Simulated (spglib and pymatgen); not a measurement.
## C in P6/mmm

Space group P6/mmm (No. 191); a = b = 2.456 Å, c = 3.660 Å, α = β = 90.00°, γ = 120.00°

```json
[
 {"atom": "C", "site": "2c", "symmetry": "-6m2", "x": "0.3333", "y": "0.6667", "z": "0.0000"}
]
```

Problem. List all atoms of the conventional cell.

Solution. 2 atoms, in fractional coordinates:

```
atom       x       y       z
----  ------  ------  ------
C     0.3333  0.6667  0.0000
C     0.6667  0.3333  0.0000
```

Structure: Materials Project mp-568806, relaxed with DFT. Analysis: spglib and pymatgen, 0.01 Å.
